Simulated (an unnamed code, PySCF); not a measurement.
BH₃Na, SMILES [Na][BH3-], charge -1. Atoms are numbered in the order given.

```xyz
5

B      0.0000     0.0000    -1.6606
Na     0.0000     0.0000     1.3021
H      1.0367    -0.5985    -1.7385
H      0.0000     1.1971    -1.7385
H     -1.0367    -0.5985    -1.7385
```
Charge -1, spin multiplicity 1.

The structure is a stationary point at B3LYP-D3(BJ)/def2-TZVPD.

Two levels are set side by side: PBE-D3(BJ)/def2-TZVPD (unnamed code) and B3LYP-D3(BJ)/def2-TZVPD (unnamed code). Each level has its own optimised geometry; the coordinates shown are those of the second. Frequencies come from the Hessian of PySCF at each geometry. Differences are taken from unrounded values.

| quantity | B3LYP-D3(BJ) | PBE-D3(BJ) | PBE-D3(BJ) minus B3LYP-D3(BJ) |
|---|---|---|---|
| mean bond length (Å) | 1.640 | 1.587 | -0.053 |
| bond B1–Na2 (Å) | 2.963 | 2.709 | -0.254 |
| bond B1–H3 (Å) | 1.200 | 1.213 | 0.014 |
| bond B1–H4 (Å) | 1.200 | 1.213 | 0.014 |
| bond B1–H5 (Å) | 1.200 | 1.213 | 0.014 |
| highest harmonic wavenumber (cm⁻¹) | 2586 | 2509 | -77 |
| mean harmonic wavenumber (cm⁻¹) | 1289 | 1229 | -59 |
| zero-point energy (kcal/mol) | 16.58 | 15.82 | -0.76 |
